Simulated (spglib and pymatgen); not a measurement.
Data:

```yaml
crystal:
  lattice:
    - [-1.94014, 1.94014, 5.25025]
    - [1.94014, -1.94014, 5.25025]
    - [1.94014, 1.94014, -5.25025]
  atoms:
    - { symbol: Y, position: [0.00000, 0.00000, 0.00000] }
    - { symbol: Mn, position: [0.75000, 0.25000, 0.50000] }
    - { symbol: Mn, position: [0.25000, 0.75000, 0.50000] }
    - { symbol: Si, position: [0.61769, 0.61769, 0.00000] }
    - { symbol: Si, position: [0.38231, 0.38231, 0.00000] }
```

Q: What is the symmetry of this crystal? Give space group, standard cell and sites.

A: Tetragonal, point group 4/mmm, Pearson symbol tI10; the primitive cell holds 5 atoms. Sites, in one of the equivalent choices of origin:

Space group I4/mmm (No. 139); a = 3.880 Å, b = 3.880 Å, c = 10.501 Å, α = 90.00°, β = 90.00°, γ = 90.00°

| atom | site | symmetry | x | y | z |
|---|---|---|---|---|---|
| Y | 2a | 4/mmm | 0.0000 | 0.0000 | 0.0000 |
| Mn | 4d | -4m2 | 0.0000 | 0.5000 | 0.2500 |
| Si | 4e | 4mm | 0.0000 | 0.0000 | 0.3823 |

The structure is the DFT-relaxed one (GGA, GGA+U or r2SCAN) of Materials Project entry mp-3854. Analysis: spglib and pymatgen, 0.01 Å.
